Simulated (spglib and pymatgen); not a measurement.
Simulated powder pattern, Fe Kα, λ = 1.93735 Å (kinematic, ideal powder, no thermal factors, no anomalous dispersion; the 14 strongest lines at most, above 1 %, up to 2θ = 90°):

| 2θ (°) | I/Imax (%) |
|---|---|
| 13.17 | 100 |
| 22.91 | 8.8 |
| 28.24 | 9.5 |
| 34.06 | 12 |
| 35.32 | 20 |
| 36.67 | 16 |
| 40.24 | 11 |
| 43.68 | 26 |
| 48.85 | 11 |
| 51.00 | 19 |
| 53.72 | 32 |
| 55.57 | 21 |
| 59.98 | 8.3 |
| 65.95 | 25 |

Task: Pick the candidate that matches the pattern.
(A) Dy(Mo3Se4)2, R-3, hexagonal axes (No. 148), a = b = 9.5312 Å, c = 11.8891 Å, α = β = 90.00°, γ = 120.00°
(B) Pr(Mo3Se4)2, R-3, hexagonal axes (No. 148), a = b = 9.5803 Å, c = 12.0661 Å, α = β = 90.00°, γ = 120.00°
(C) Cs(MoSe)3, P6₃/m (No. 176), a = b = 9.7539 Å, c = 4.4997 Å, α = β = 90.00°, γ = 120.00°
(D) Cs3VSe4, I-43m (No. 217), a = b = c = 8.6077 Å, α = β = γ = 90.00°

Result: C, Cs(MoSe)3, P6₃/m (No. 176), a = b = 9.7539 Å, c = 4.4997 Å, α = β = 90.00°, γ = 120.00°

Other candidates: Cs3VSe4, DFT-relaxed, Materials Project mp-1120763; Dy(Mo3Se4)2, DFT-relaxed, Materials Project mp-1104138; Pr(Mo3Se4)2, DFT-relaxed, Materials Project mp-1103960.

Coordinates from mp-1104663 of the Materials Project (computed, not measured). Worked out with spglib and pymatgen to 0.01 Å.
